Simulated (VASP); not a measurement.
## Lattice of SmS, functional by functional

How much does the relaxed cell of SmS depend on the functional? The starting structure is a computed structure from the Materials Project. The first relaxation on each setting starts from this cell expanded by 3 % in volume.

Program: VASP 6.6.1. Level of theory: Kohn-Sham DFT with plane waves and PAW; PBEsol, LDA, PBE and PBEsol + D3(BJ). Results are calculated unless marked as measured.

### Step 1. Starting point

It takes space group Fm-3m (No. 225, cubic). Conventional cell: a = 5.662 Å, b = 5.662 Å, c = 5.662 Å, α = 90.00°, β = 90.00°, γ = 90.00°. Nearest to Sm lie 6 S at 2.83 Å. S has 6 Sm at 2.83 Å nearest. Farther neighbours and most contacts between anions are not listed.

Structure file:

```
Sm S
1.0
     0.00000    2.83100    2.83100
     2.83100    0.00000    2.83100
     5.66200    5.66200    0.00000
Sm S
2 2
Cartesian
  2.8310 2.8310 2.8310
  5.6620 5.6620 2.8310
  0.0000 0.0000 0.0000
  2.8310 2.8310 0.0000
```

### Step 2. Relaxation with PBEsol

PBEsol restores the gradient expansion of exchange and is tuned for the cells of solids. This run starts from the cell of an earlier relaxation, which isn't shown and was stopped at its time limit.

Input file INCAR:

```
SYSTEM = SmS
PREC = Accurate
ENCUT = 450
EDIFF = 1E-06
NELM = 150
ISMEAR = 0
SIGMA = 0.05
LREAL = .FALSE.
ALGO = Normal
GGA = PS
NBANDS = 30
ISPIN = 2
MAGMOM = 5 -5 0 0
LASPH = .TRUE.
LMAXMIX = 6
AMIX = 0.2
BMIX = 1E-04
AMIX_MAG = 0.8
BMIX_MAG = 1E-04
LORBIT = 11
LWAVE = .FALSE.
LCHARG = .FALSE.
KPAR = 8
IBRION = 2
NSW = 50
ISIF = 3
EDIFFG = -0.006
```

Input file POSCAR:

```
SmS
1.0
    0.0000000000      2.8270976016      2.8270976016
    2.8270976016      0.0000000000      2.8270976016
    5.7051953181      5.7051953181     -0.0510001149
Sm S
2 2
Direct
    0.5000000000      0.5000000000      0.2500000000
    0.5000000000      0.5000000000      0.7500000000
    0.0000000000      0.0000000000      0.0000000000
    0.0000000000      0.0000000000      0.5000000000
```

Input file KPOINTS:

```
Automatic mesh
0
Gamma
10 10 10
0 0 0
```

PAW data sets: Sm and S (PBE family, release 64).

Command:

```
> mpirun -np 8 vasp_std
```

What it wrote:

```text
[banner, memory and clock lines left out]
running    8 mpi-ranks, on    1 nodes
 distrk:  each k-point on    1 cores,    8 groups
 distr:  one band on    1 cores,    1 groups

 POSCAR found type information on POSCAR SmS
 POSCAR found :  2 types and       4 ions
|                                                                             |
|           W    W    AA    RRRRR   N    N  II  N    N   GGGG   !!!           |
|           W    W   A  A   R    R  NN   N  II  NN   N  G    G  !!!           |
|           W    W  A    A  R    R  N N  N  II  N N  N  G       !!!           |
|           W WW W  AAAAAA  RRRRR   N  N N  II  N  N N  G  GGG   !            |
|           WW  WW  A    A  R   R   N   NN  II  N   NN  G    G                |
|           W    W  A    A  R    R  N    N  II  N    N   GGGG   !!!           |
|                                                                             |
|     For optimal performance we recommend to set                             |
|       NCORE = 2 up to number-of-cores-per-socket                            |
|     NCORE specifies how many cores store one orbital (NPAR=cpu/NCORE).      |
|     This setting can greatly improve the performance of VASP for DFT.       |
|     The default, NCORE=1 might be grossly inefficient on modern             |
|     multi-core architectures or massively parallel machines. Do your        |
|     Unfortunately you need to use the default for GW and RPA                |
|     calculations (for HF NCORE is supported but not extensively tested      |
|     yet).                                                                   |
|                                                                             |

|                                                                             |
|               ----> ADVICE to this user running VASP <----                  |
|                                                                             |
|     You enforced a specific xc type in the INCAR file but a different       |
|     [... a line on the potential file left out ...]
|     I HOPE YOU KNOW WHAT YOU ARE DOING!                                     |
|                                                                             |

 LDA part: xc-table for (Slater+PW92), standard interpolation
 POSCAR, INCAR and KPOINTS ok, starting setup
 FFT: planning ... GRIDC
 FFT: planning ... GRID_SOFT
 FFT: planning ... GRID
 WAVECAR not read
 entering main loop
       N       E                     dE             d eps       ncg     rms          rms(c)
DAV:   1     0.350639643622E+03    0.35064E+03   -0.14227E+04 18134   0.505E+03
DAV:   2     0.614480083980E+02   -0.28919E+03   -0.26171E+03 19814   0.439E+02
DAV:   3    -0.205916407381E+02   -0.82040E+02   -0.79345E+02 23670   0.289E+02
DAV:   4    -0.313207135954E+02   -0.10729E+02   -0.10640E+02 26058   0.889E+01
DAV:   5    -0.329922770582E+02   -0.16716E+01   -0.16571E+01 27394   0.305E+01    0.481E+01
DAV:   6    -0.371355719627E+02   -0.41433E+01   -0.19443E+01 24416   0.615E+01    0.454E+01
DAV:   7    -0.369371528404E+02    0.19842E+00   -0.31960E+00 24254   0.310E+01    0.298E+01
DAV:   8    -0.370793788512E+02   -0.14223E+00   -0.47021E+00 24992   0.298E+01    0.236E+01
DAV:   9    -0.369062951790E+02    0.17308E+00   -0.35633E+00 24048   0.279E+01    0.144E+01
DAV:  10    -0.369306944622E+02   -0.24399E-01   -0.65629E-01 27672   0.843E+00    0.885E+00
DAV:  11    -0.369353153731E+02   -0.46209E-02   -0.88841E-02 25942   0.363E+00    0.661E+00
DAV:  12    -0.369126302814E+02    0.22685E-01   -0.77069E-02 27264   0.428E+00    0.583E+00
DAV:  13    -0.369174590095E+02   -0.48287E-02   -0.13960E-01 25782   0.347E+00    0.457E+00
DAV:  14    -0.369145777343E+02    0.28813E-02   -0.59943E-02 26000   0.427E+00    0.392E+00
[...]
DAV:  28    -0.369231274759E+02   -0.12723E-04   -0.79731E-05 27648   0.102E-01    0.728E-01
DAV:  29    -0.369231336170E+02   -0.61410E-05   -0.97416E-06 21850   0.326E-02    0.711E-01
DAV:  30    -0.369231409944E+02   -0.73775E-05   -0.61646E-05 22290   0.158E-01    0.529E-01
DAV:  31    -0.369231337914E+02    0.72031E-05   -0.19019E-04 27118   0.198E-01    0.307E-01
DAV:  32    -0.369231392604E+02   -0.54690E-05   -0.40541E-05 27460   0.998E-02    0.255E-01
DAV:  33    -0.369231439186E+02   -0.46582E-05   -0.34003E-06 15716   0.326E-02    0.166E-01
DAV:  34    -0.369231466330E+02   -0.27144E-05   -0.46573E-06 15704   0.401E-02    0.842E-02
DAV:  35    -0.369231470284E+02   -0.39540E-06   -0.12876E-06 11496   0.259E-02
   1 F= -.36923147E+02 E0= -.36910532E+02  d E =-.369231E+02  mag=     0.0000
 curvature:   0.00 expect dE= 0.000E+00 dE for cont linesearch  0.000E+00
 trial: gam= 0.00000 g(F)=  0.478E-58 g(S)=  0.301E-04 ort = 0.000E+00 (trialstep = 0.100E+01)
 search vector abs. value=  0.301E-04
 reached required accuracy - stopping structural energy minimisation
```

It took 4.4 min on 8 MPI ranks of Intel Xeon Platinum 8259CL at 2.50GHz (Skylake/Cascade Lake), shared host; peak memory 4.7 GiB; 28 min of CPU time.

Lines that name or quote the potential files are left out of all logs, and their timing lines are given in words.

Parts of OUTCAR (step 2):

```text
ion  position               nearest neighbor table
   1  0.500  0.500  0.250-   3 2.84   4 2.84   3 2.84   4 2.84   3 2.84   4 2.84
   2  0.500  0.500  0.750-   3 2.84   4 2.84   3 2.84   4 2.84   4 2.84   3 2.84
   3  0.000  0.000  0.000-   1 2.84   2 2.84   1 2.84   2 2.84   2 2.84   1 2.84
   4  0.000  0.000  0.500-   1 2.84   2 2.84   1 2.84   2 2.84   1 2.84   2 2.84

  LATTYP: Found a trigonal (rhomboedric) cell.
 ALAT       =     7.0082912717
 COS(alpha) =     0.8372738618

 Subroutine GETGRP returns: Found 12 space group operations
 (whereof 12 operations were pure point group operations)

The static configuration has the point symmetry D_3d.

 Found    116 irreducible k-points:

   k-points           NKPTS =    116   k-points in BZ     NKDIM =    116   number of bands    NBANDS=     30

   dimension x,y,z NGX =    28 NGY =   28 NGZ =   56
   dimension x,y,z NGXF=    56 NGYF=   56 NGZF=  112

   ENCUT  =  450.0 eV  33.07 Ry    5.75 a.u.   6.92  6.92 13.96*2*pi/ulx,y,z

   NELECT =      44.0000    total number of electrons

 k-points in reciprocal lattice and weights: Automatic mesh
   0.00000000  0.00000000  0.00000000       0.001
   0.10000000  0.00000000  0.00000000       0.006
   0.20000000  0.00000000  0.00000000       0.006
   0.30000000  0.00000000  0.00000000       0.006
   0.40000000  0.00000000  0.00000000       0.006
   0.50000000  0.00000000  0.00000000       0.003
   0.10000000  0.10000000  0.00000000       0.006
   0.20000000  0.10000000  0.00000000       0.012
   0.30000000  0.10000000  0.00000000       0.012
[...]
0.00000000  0.00000000  0.50000000       0.001
   0.50000000  0.00000000  0.50000000       0.003

 average (electrostatic) potential at core
       1 -38.8969       2 -38.8969       3 -86.8921       4 -86.8921

 E-fermi :   5.0733

 spin component 1
 k-point     1 :       0.0000    0.0000    0.0000
  band No.  band energies     occupation
    ...
     17       4.7734      1.00000
     18       4.7734      1.00000
     19       4.8624      1.00000
     20       4.9019      1.00000
     21       5.0542      0.70506
     22       5.2926      0.00000
     23       5.2927      0.00000
     24       6.1602      0.00000
     25       6.2963      0.00000
     26       6.2963      0.00000
    ...

 k-point     2 :       0.1000    0.0000    0.0000
  band No.  band energies     occupation
    ...
     17       4.7547      1.00000
     18       4.7700      1.00000
     19       4.8463      1.00000
     20       4.8944      1.00000
     21       4.9783      0.99638
     22       5.1894      0.00051
     23       5.2199      0.00002
     24       6.3407      0.00000
     25       6.3839      0.00000
     26       6.5093      0.00000
    ...

 k-point     3 :       0.2000    0.0000    0.0000
  band No.  band energies     occupation
    ...
     17       4.7116      1.00000
     18       4.7627      1.00000
     19       4.8159      1.00000
     20       4.8599      1.00000
     21       4.9050      1.00000
     22       5.0858      0.36134
     23       5.1441      0.02259
     24       6.3347      0.00000
     25       6.6048      0.00000
     26       7.0563      0.00000
    ...

 k-point     4 :       0.3000    0.0000    0.0000
  band No.  band energies     occupation
    ...
     18       4.7497      1.00000
     19       4.7973      1.00000
     20       4.8196      1.00000
     21       4.8914      1.00000
     22       5.0355      0.85745
     23       5.1350      0.04037
     24       5.5057      0.00000
     25       6.9393      0.00000
     26       7.7856      0.00000
     27       7.8135      0.00000
    ...

 k-point     5 :       0.4000    0.0000    0.0000
  band No.  band energies     occupation
    ...
     18       4.7342      1.00000
     19       4.7940      1.00000
     20       4.7946      1.00000
     21       4.8823      1.00000
     22       4.9648      0.99892
     23       5.1235      0.07770
     24       5.1678      0.00377
     25       7.5036      0.00000
     26       8.3768      0.00000
     27       8.4382      0.00000
    ...

 k-point     6 :       0.5000    0.0000    0.0000
  band No.  band energies     occupation
    ...
     18       4.7279      1.00000
     19       4.7854      1.00000
     20       4.7943      1.00000
     21       4.8675      1.00000
     22       4.9473      0.99982
     23       5.0955      0.26483
     24       5.1908      0.00044
     25       7.8934      0.00000
     26       8.5013      0.00000
     27       8.5843      0.00000
    ...

  Total        0.0113914      0.0113914      0.0113914      0.0187230     -0.0187230     -0.0187230
  in kB        0.1992358      0.1992358      0.1992358      0.3274663     -0.3274663     -0.3274663
  external PRESSURE =       0.1992358 kB  Pullay stress =       0.0000000 kB

  energy-cutoff  :      450.00
  volume of cell :       91.60
      direct lattice vectors                 reciprocal lattice vectors
     0.000000000  2.827097602  2.827097602    -0.176072851  0.177646808  0.176072851
     2.827097602  0.000000000  2.827097602     0.177646808 -0.176072851  0.176072851
     5.705195318  5.705195318 -0.051000115     0.087249447  0.087249447 -0.087249447

 POSITION                                       TOTAL-FORCE (eV/Angst)
 -----------------------------------------------------------------------------------
      2.83985      2.83985      2.81435         0.000000     -0.000000     -0.000000
      5.69245      5.69245      2.78885         0.000000      0.000000      0.000000
      0.00000      0.00000      0.00000        -0.000000      0.000000     -0.000000
      2.85260      2.85260     -0.02550        -0.000000      0.000000     -0.000000
 -----------------------------------------------------------------------------------
    total drift:                                0.000000      0.000000      0.000000

  FREE ENERGIE OF THE ION-ELECTRON SYSTEM (eV)
  ---------------------------------------------------
  free  energy   TOTEN  =       -36.9231470284 eV

  energy  without entropy=      -36.8979179190  energy(sigma->0) =      -36.91053247

 reached required accuracy - stopping structural energy minimisation

 total charge
# of ion       s       p       d       f       tot
--------------------------------------------------
    1        2.019   5.653   0.445   5.495  13.612
    2        2.019   5.653   0.445   5.495  13.612
    3        1.315   2.436   0.000   0.000   3.751
    4        1.315   2.436   0.000   0.000   3.751
--------------------------------------------------
tot          6.669  16.177   0.890  10.991  34.727

 magnetization (x)
# of ion       s       p       d       f       tot
--------------------------------------------------
    1       -0.014  -0.080   0.067   5.433   5.406
    2        0.014   0.080  -0.067  -5.433  -5.406
    3        0.000   0.000   0.000   0.000   0.000
    4        0.000   0.000   0.000   0.000   0.000
--------------------------------------------------
tot          0.000   0.000   0.000   0.000   0.000

[... 1 further part left out ...]
```

CONTCAR:

```
SmS
   1.00000000000000
     0.0000000000000000    2.8270976015999998    2.8270976015999998
     2.8270976015999998    0.0000000000000000    2.8270976015999998
     5.7051953181000004    5.7051953181000004   -0.0510001149000000
  Sm              S
     2     2
Direct
     0.5000000000000000    0.5000000000000000    0.2500000000000000
     0.5000000000000000    0.5000000000000000    0.7500000000000000
     0.0000000000000000    0.0000000000000000    0.0000000000000000
     0.0000000000000000    0.0000000000000000    0.5000000000000000
```

Without U or exact exchange the f electrons of Sm come out too delocalised, which can shrink the cell and pin f bands at the Fermi level. The PAW data sets were made with PBE, which is usual practice but a small mismatch for other functionals. The run keeps the 12 symmetry operations of its start, so it cannot find a distortion of lower symmetry.

With PBEsol the relaxed cell holds 22.901 Å³ an atom, +0.93 % against the starting cell.

### Step 3. Relaxation with LDA

LDA, the lowest rung, knows the local density alone. This run starts from the cell of an earlier relaxation, which isn't shown and was stopped at its time limit.

INCAR: that of step 2 with these lines changed.

```diff
@@ -9,3 +9,3 @@
 ALGO = Normal
-GGA = PS
+GGA = CA
 NBANDS = 30
```

Input file POSCAR:

```
SmS
1.0
    0.0000000000      2.8056980606      2.8056980606
    2.8056980606      0.0000000000      2.8056980606
    5.6342429919      5.6342429919     -0.0228468706
Sm S
2 2
Direct
    0.5000000000      0.5000000000      0.2500000000
    0.5000000000      0.5000000000      0.7500000000
    0.0000000000      0.0000000000      0.0000000000
    0.0000000000      0.0000000000      0.5000000000
```

KPOINTS is that of step 2.

Command:

```
> mpirun -np 8 vasp_std
```

What it wrote:

```text
[banner, memory and clock lines left out]
running    8 mpi-ranks, on    1 nodes
[...]
[... a notice as in an earlier step ...]

 [... a notice as in an earlier step ...]

 LDA part: xc-table for (Slater(with rela. corr.)+CA(PZ))
 , standard interpolation
 POSCAR, INCAR and KPOINTS ok, starting setup
[...]
entering main loop
       N       E                     dE             d eps       ncg     rms          rms(c)
DAV:   1     0.343832218877E+03    0.34383E+03   -0.14296E+04 18238   0.510E+03
DAV:   2     0.600235610201E+02   -0.28381E+03   -0.25598E+03 19670   0.436E+02
DAV:   3    -0.217971159442E+02   -0.81821E+02   -0.78799E+02 23832   0.285E+02
DAV:   4    -0.325708915561E+02   -0.10774E+02   -0.10674E+02 26006   0.901E+01
[...]
DAV:  26    -0.374719703840E+02   -0.29748E-05   -0.22763E-05 14870   0.672E-02    0.251E-02
DAV:  27    -0.374719724262E+02   -0.20423E-05   -0.86682E-06 11960   0.399E-02    0.141E-02
DAV:  28    -0.374719730178E+02   -0.59152E-06   -0.40703E-06 12488   0.339E-02
   1 F= -.37471973E+02 E0= -.37456213E+02  d E =-.374720E+02  mag=     0.0000
[...]
N       E                     dE             d eps       ncg     rms          rms(c)
DAV:   1    -0.374756544697E+02   -0.36820E-02   -0.32261E-02 25714   0.274E+00    0.898E-01
DAV:   2    -0.374731115961E+02    0.25429E-02   -0.63983E-02 21530   0.379E+00    0.763E-01
DAV:   3    -0.374720693416E+02    0.10423E-02   -0.76755E-03 23458   0.147E+00    0.193E-01
DAV:   4    -0.374720292022E+02    0.40139E-04   -0.71826E-04 27674   0.313E-01    0.109E-01
DAV:   5    -0.374720041516E+02    0.25051E-04   -0.13471E-04 24954   0.973E-02    0.605E-02
DAV:   6    -0.374719929897E+02    0.11162E-04   -0.44735E-05 27118   0.870E-02    0.434E-02
DAV:   7    -0.374719891526E+02    0.38371E-05   -0.17962E-05 25242   0.403E-02    0.463E-02
DAV:   8    -0.374719864159E+02    0.27367E-05   -0.77239E-06 15754   0.431E-02    0.367E-02
DAV:   9    -0.374719870035E+02   -0.58765E-06   -0.75972E-06 15524   0.308E-02
   2 F= -.37471987E+02 E0= -.37456252E+02  d E =-.139858E-04  mag=     0.0000
 trial-energy change:   -0.000014  1 .order   -0.000045   -0.000059   -0.000032
 step:   2.2222(harm=  2.2222)  dis= 0.00000  next Energy=   -37.472038 (dE=-0.650E-04)
 reached required accuracy - stopping structural energy minimisation
```

The job ended after 3.4 min (8 MPI ranks; peak memory 4.2 GiB).

Parts of OUTCAR (step 3):

```text
  Total       -0.0224305     -0.0224305     -0.0224305      0.0013648     -0.0013648     -0.0013648
  in kB       -0.4048843     -0.4048843     -0.4048843      0.0246362     -0.0246362     -0.0246362
  external PRESSURE =      -0.4048843 kB  Pullay stress =       0.0000000 kB

 POSITION                                       TOTAL-FORCE (eV/Angst)
 -----------------------------------------------------------------------------------
      2.81010      2.81010      2.79816         0.000000     -0.000000     -0.000000
      5.62617      5.62617      2.78622        -0.000000      0.000000      0.000000
      5.63214      8.43626      2.78025        -0.000000      0.000000     -0.000000
      2.81607      5.62020      2.79219        -0.000000     -0.000000     -0.000000
 -----------------------------------------------------------------------------------
    total drift:                                0.000000      0.000000      0.000000

  FREE ENERGIE OF THE ION-ELECTRON SYSTEM (eV)
  ---------------------------------------------------
  free  energy   TOTEN  =       -37.4719870035 eV

  energy  without entropy=      -37.4405167387  energy(sigma->0) =      -37.45625187

 magnetization (x)
# of ion       s       p       d       f       tot
--------------------------------------------------
    1       -0.009  -0.064   0.059   5.418   5.404
    2        0.009   0.064  -0.059  -5.418  -5.404
    3        0.000   0.000   0.000   0.000   0.000
    4        0.000   0.000   0.000   0.000   0.000
--------------------------------------------------
tot          0.000   0.000  -0.000   0.000  -0.000

[... 2 parts as in an earlier step ...]

[... 2 further parts left out ...]
[key lines of the parts left out:]
E-fermi :   5.0839
```

With LDA the relaxed cell holds 22.190 Å³ an atom, -2.20 % against the starting cell. That is -3.11 % from PBEsol.

(Part 1 of 2 ends here.)

[Lines on the potential files, build, host, timing and source positions are cut from VASP's logs without a mark.]

[Logs are printed without paths, hosts, clocks, repeated set-up lines and the standing remarks that a program may print on its own settings, such as how far it seeks lower states.]

[Hosts, paths, dates, database ids (printed as entryN), source tags and the programs' standing remarks are cut or masked in the printed files.]
